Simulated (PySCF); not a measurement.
Gas-phase reaction: SnCl2 + 2 HCl → SnH2Cl2 + Cl2

Computed with PySCF (xtb for GFN2) and rigid-rotor harmonic-oscillator thermochemistry at 1 bar. † marks an energy on the PBE0/def2-TZVP geometry and frequencies; other levels use their own. MP2 and CCSD(T) freeze the core. All species are closed-shell singlets. Sn: scalar-relativistic def2 core potential, no spin-orbit coupling. SnH2Cl2: computed as isolated molecules; such fragments, hydroxides, amides, oligomers or adducts are transient or little studied in the gas. MP2 isn't extrapolated to the basis-set limit. CCSD(T) isn't extrapolated to the basis-set limit.

```json
[
 {"level": "BLYP/def2-TZVP†", "ΔH°(298 K), kJ": "241"},
 {"level": "CCSD(T)/def2-TZVPP†", "ΔH°(298 K), kJ": "[?]"},
 {"level": "GFN2-xTB", "ΔH°(298 K), kJ": "[?]"},
 {"level": "M06-2X/def2-TZVP†", "ΔH°(298 K), kJ": "[?]"},
 {"level": "MP2/def2-SVP†", "ΔH°(298 K), kJ": "226"},
 {"level": "PBE0/def2-QZVP†", "ΔH°(298 K), kJ": "[?]"},
 {"level": "PBE0/def2-TZVP", "ΔH°(298 K), kJ": "208"},
 {"level": "r2SCAN/def2-TZVP†", "ΔH°(298 K), kJ": "211"},
 {"level": "LDA/def2-TZVP†", "ΔH°(298 K), kJ": "187"}
]
```

Task: Complete the blanks.

Result: 
- CCSD(T)/def2-TZVPP†, ΔH°(298 K), kJ: 215
- GFN2-xTB, ΔH°(298 K), kJ: 257
- M06-2X/def2-TZVP†, ΔH°(298 K), kJ: 201
- PBE0/def2-QZVP†, ΔH°(298 K), kJ: 213
